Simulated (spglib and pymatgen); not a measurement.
CaBHO3: one structure

```yaml
crystal:
  lattice:
    - [3.59817, 0.00000, 0.00000]
    - [0.00000, 9.58592, 0.00000]
    - [-2.97663, 0.00000, 7.62098]
  atoms:
    - { symbol: Ca, position: [0.91807, 0.99269, 0.20893] }
    - { symbol: Ca, position: [0.08193, 0.00731, 0.79107] }
    - { symbol: Ca, position: [0.08193, 0.49269, 0.29107] }
    - { symbol: Ca, position: [0.91807, 0.50731, 0.70893] }
    - { symbol: B, position: [0.70295, 0.73594, 0.92198] }
    - { symbol: B, position: [0.29705, 0.26406, 0.07802] }
    - { symbol: B, position: [0.29705, 0.23594, 0.57802] }
    - { symbol: B, position: [0.70295, 0.76406, 0.42198] }
    - { symbol: H, position: [0.19285, 0.73603, 0.14394] }
    - { symbol: H, position: [0.80715, 0.26397, 0.85606] }
    - { symbol: H, position: [0.80715, 0.23603, 0.35606] }
    - { symbol: H, position: [0.19285, 0.76397, 0.64394] }
    - { symbol: O, position: [0.68583, 0.87958, 0.92462] }
    - { symbol: O, position: [0.31417, 0.12042, 0.07538] }
    - { symbol: O, position: [0.31417, 0.37958, 0.57538] }
    - { symbol: O, position: [0.68583, 0.62042, 0.42462] }
    - { symbol: O, position: [0.47180, 0.65456, 0.78567] }
    - { symbol: O, position: [0.52820, 0.34544, 0.21433] }
    - { symbol: O, position: [0.52820, 0.15456, 0.71433] }
    - { symbol: O, position: [0.47180, 0.84544, 0.28567] }
    - { symbol: O, position: [0.99422, 0.66588, 0.06478] }
    - { symbol: O, position: [0.00578, 0.33412, 0.93522] }
    - { symbol: O, position: [0.00578, 0.16588, 0.43522] }
    - { symbol: O, position: [0.99422, 0.83412, 0.56478] }
```

Problem. Convert this structure to an XYZ file.

Solution. 
```xyz
24
Lattice="3.5982 0.0000 0.0000 0.0000 9.5859 0.0000 -2.9766 0.0000 7.6210" Properties=species:S:1:pos:R:3 pbc="T T T"
Ca     2.6815     9.5158     1.5923
Ca    -2.0599     0.0701     6.0287
Ca    -0.5716     4.7229     2.2182
Ca     1.1931     4.8630     5.4027
B     -0.2151     7.0547     7.0264
B      0.8366     2.5313     0.5946
B     -0.6517     2.2617     4.4051
B      1.2733     7.3242     3.2159
H      0.2655     7.0555     1.0970
H      0.3561     2.5304     6.5240
H      1.8444     2.2626     2.7135
H     -1.2229     7.3234     4.9075
O     -0.2845     8.4316     7.0465
O      0.9061     1.1543     0.5745
O     -0.5823     3.6386     4.3850
O      1.2038     5.9473     3.2360
O     -0.6410     6.2746     5.9876
O      1.2626     3.3114     1.6334
O     -0.2257     1.4816     5.4439
O      0.8473     8.1043     2.1771
O      3.3845     6.3831     0.4937
O     -2.7630     3.2028     7.1273
O     -1.2747     1.5901     3.3168
O      1.8962     7.9958     4.3042
```

The structure is the DFT-relaxed one (GGA, GGA+U or r2SCAN) of Materials Project entry mp-1192226. Worked out with spglib and pymatgen to 0.01 Å.
